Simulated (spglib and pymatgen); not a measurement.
**Sc(FeGe)6: a form to analyse**

The cell below is in an arbitrary setting: basis, origin, orientation and order of atoms are not standard.

```xyz
13
Lattice="-0.0678 4.4881 -6.7877 0.1061 4.2145 2.7857 4.4280 2.0507 1.3118" Properties=species:S:1:pos:R:3 pbc="T T T"
Fe     2.3086     7.8245    -2.2302
Fe     0.0945     6.7992    -2.8861
Fe     0.0752     2.4581    -0.9006
Fe     0.1283     4.5653     0.4923
Fe     2.3423     5.5907     1.1481
Fe     0.0415     4.6919    -4.2790
Ge     2.2956     3.0607     0.3946
Ge     0.9010     4.4824     2.8798
Ge     2.2491     6.1400    -4.2623
Ge     3.7837     6.6887    -0.5681
Ge     3.8176     4.4447     2.8258
Ge     0.8671     6.7265    -0.5140
Sc     2.2724     4.6004    -1.9339
```

Question: Find the space group, the conventional cell and the occupied Wyckoff positions.

Answer: Hexagonal, point group 6/mmm, Pearson symbol hP13; the primitive cell holds 13 atoms. Sites, in one of the equivalent choices of origin:

Space group P6/mmm (No. 191); a = 5.0531 Å, b = 5.0531 Å, c = 8.1376 Å, α = 90.00°, β = 90.00°, γ = 120.00°

| atom | site | symmetry | x | y | z |
|---|---|---|---|---|---|
| Sc | 1a | 6/mmm | 0.0000 | 0.0000 | 0.0000 |
| Fe | 6i | 2mm | 0.5000 | 0.5000 | 0.2489 |
| Ge | 2d | -6m2 | 0.3333 | 0.6667 | 0.5000 |
| Ge | 2c | -6m2 | 0.3333 | 0.6667 | 0.0000 |
| Ge | 2e | 6mm | 0.0000 | 0.0000 | 0.3430 |

Structure: Materials Project mp-19739, relaxed with DFT. Analysis: spglib and pymatgen, 0.01 Å.
